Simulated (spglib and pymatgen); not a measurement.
Er3Al3CoGe2: hexagonal, a = 6.8932 Å, b = 6.8932 Å, c = 4.1513 Å, α = 90.00°, β = 90.00°, γ = 120.00°.

Compute d for (301) and (3 0 -2) and their interplanar angle.

d(301) = 1.794 Å, d(3 0 -2) = 1.436 Å, angle between normals 69.4°; both lie in the zone [010].

Compute d for (3 -1 -1) and (001) and their interplanar angle.

d(3 -1 -1) = 1.982 Å, d(001) = 4.151 Å, angle between normals 118.5°; both lie in the zone [-1 -3 0].

Compute d for (210) and (130) and their interplanar angle.

d(210) = 2.256 Å, d(130) = 1.656 Å, angle between normals 27.0°; both lie in the zone [001].

Structure: Materials Project mp-1205920, relaxed with DFT. Worked out with spglib and pymatgen to 0.01 Å.
